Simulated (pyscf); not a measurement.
## Routes from Cl–Ge•(Cl)–Cl + H₂

Candidate steps break at most two bonds and form at most two. Each was searched with GFN2-xTB (tblite) first. Single points on ωB97X-D3(BJ)/def2-SVP structures (PySCF, gas phase). Energies: ωB97M-D3(BJ)/def2-TZVP, kcal/mol, from the separated reactants, doublet surface.

```csv
products,type,ΔE‡,ΔE,ΔG‡ 298 K,ΔG‡ 900 K,ν‡ (cm⁻¹)
Cl–GeH(Cl)–Cl + H•,hydrogen abstraction,27.5,+24.9,32.8,48.4,758i
Cl–GeH•–Cl + HCl,four-centre exchange,44.7,+13.5,50.9,66.6,937i
```

Plain bond fissions and candidates not yet searched are not listed, and one of them may be faster. Each barrier is that of the saddle found; lower ones may exist. Elements up to Kr have no core potential and no relativistic terms here.
